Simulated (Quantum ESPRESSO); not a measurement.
Quantum ESPRESSO run on TiCu (P4/nmm, 4 atoms in the cell): self-consistent single point.

Method of the run: LDA (PZ), GBRV 1.5 ultrasoft (LDA) pseudopotentials (plane waves; Quantum ESPRESSO 7.5).

```
CELL_PARAMETERS angstrom
      3.16077     0.00000     0.00000
      0.00000     3.16077     0.00000
      0.00000     0.00000     6.00433
ATOMIC_POSITIONS crystal
  Ti 0.00000 0.50000 0.35450
  Ti 0.50000 0.00000 0.64550
  Cu 0.00000 0.50000 0.89221
  Cu 0.50000 0.00000 0.10779
```

Reference input (self-consistent single point, DFT, LDA (PZ), plane waves, GBRV 1.5 ultrasoft (LDA) pseudopotentials): ecutwfc = 50 Ry; ecutrho = 400 Ry; occupations = smearing; smearing = gaussian; degauss = 0.0099958 Ry; potentials = {Ti: ti_lda_v1.4.uspp.F.UPF, Cu: cu_lda_v1.2.uspp.F.UPF}; K_POINTS = automatic 7 7 4 1 1 1; conv_thr = 1e-10 Ry; mixing_beta = 0.3. This run's input differs from it in these lines:

```diff
@@ -31,3 +31,3 @@
 K_POINTS automatic
-7 7 4  1 1 1
+8 8 5  1 1 1
 CELL_PARAMETERS angstrom
```

The program printed (abridged):

```
     Self-consistent Calculation

     iteration #  1     ecut=    50.00 Ry     beta= 0.30

     total energy              =    -964.30345969 Ry
     estimated scf accuracy    <     189.16937969 Ry

     iteration #  2     ecut=    50.00 Ry     beta= 0.30

     negative rho (up, down):  1.170E-05 0.000E+00

     total energy              =   -1035.88454348 Ry
     estimated scf accuracy    <     218.78572539 Ry

     iteration #  3     ecut=    50.00 Ry     beta= 0.30

     negative rho (up, down):  4.250E-04 0.000E+00

     total energy              =   -1046.59765725 Ry
     estimated scf accuracy    <      38.89487224 Ry

   [... 20 blocks of this kind left out ...]

     iteration # 24     ecut=    50.00 Ry     beta= 0.30

     negative rho (up, down):  1.083E-03 0.000E+00

     total energy              =   -1045.60256167 Ry
     estimated scf accuracy    <          1.9E-10 Ry

     iteration # 25     ecut=    50.00 Ry     beta= 0.30

     negative rho (up, down):  1.083E-03 0.000E+00
     End of self-consistent calculation

     the Fermi energy is    13.6520 ev

!    total energy              =   -1045.60256167 Ry
     estimated scf accuracy    <          4.9E-11 Ry
     smearing contrib. (-TS)   =      -0.00141418 Ry
     internal energy E=F+TS    =   -1045.60114749 Ry

     convergence has been achieved in  25 iterations

     negative rho (up, down):  1.083E-03 0.000E+00

     Forces acting on atoms (cartesian axes, Ry/au):

     atom    1 type  1   force =     0.00000000    0.00000000   -0.00331251
     atom    2 type  1   force =     0.00000000    0.00000000    0.00331251
     atom    3 type  2   force =     0.00000000    0.00000000   -0.00228558
     atom    4 type  2   force =     0.00000000    0.00000000    0.00228558

     Total force =     0.005692     Total SCF correction =     0.000019

     negative rho (up, down):  1.083E-03 0.000E+00
          total   stress  (Ry/bohr**3)                   (kbar)     P=     -149.91
  -0.00100343   0.00000000   0.00000000         -147.61        0.00        0.00
   0.00000000  -0.00100343   0.00000000            0.00     -147.61        0.00
   0.00000000   0.00000000  -0.00105026            0.00        0.00     -154.50

   JOB DONE.
```

The run converged in 25 iterations. Against the reference run the free energy falls by 2.7 meV/atom, the pressure moves little (-14.98 to -14.99 GPa) and the largest force goes from 0.022 to 0.085 eV/Å.

The starting cell comes from a database of computed structures (which also holds hypothetical and non-ambient phases and stackings), without a prior relaxation at this level. Its lattice was rescaled by a random factor within 2.5 % of one. Spin polarisation is off. With a pressure of about -15 GPa the cell is away from its equilibrium volume at this level.

Cost on one core of a shared machine: roughly 3 min.
